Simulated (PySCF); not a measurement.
Gas-phase reaction: 3 Zn + 3 C2H5 ⇌ 3 ZnCH3 + C3H6 (cyclic)

Computed with PySCF and rigid-rotor harmonic-oscillator thermochemistry at 1 bar. † marks an energy on the PBE0/def2-TZVP geometry and frequencies; other levels use their own. 6-31G* has spherical d functions here. Open shells (unrestricted): C2H5 (multiplicity 2), ZnCH3 (multiplicity 2); the rest are closed-shell singlets. B3LYP is the form with VWN-RPA correlation. Zn: all electrons, no relativistic terms. ZnCH3: computed as isolated molecules; such fragments, hydroxides, amides, oligomers or adducts are transient or little studied in the gas.

| level | ΔH°(298 K), kJ |
|---|---|
| B3LYP/6-31G* | [?] |
| BLYP/def2-TZVP† | 5 |
| HF/6-31G* | [?] |
| HF/def2-TZVP† | [?] |
| PBE/def2-SVP | -116 |
| PBE/def2-TZVP† | [?] |
| PBE0/def2-SVP† | -96 |
| PBE0/def2-TZVP | -75 |

Problem. What belongs in the gaps?

Solution. 
- B3LYP/6-31G*, ΔH°(298 K), kJ: -184
- HF/6-31G*, ΔH°(298 K), kJ: -10
- HF/def2-TZVP†, ΔH°(298 K), kJ: 68
- PBE/def2-TZVP†, ΔH°(298 K), kJ: -76
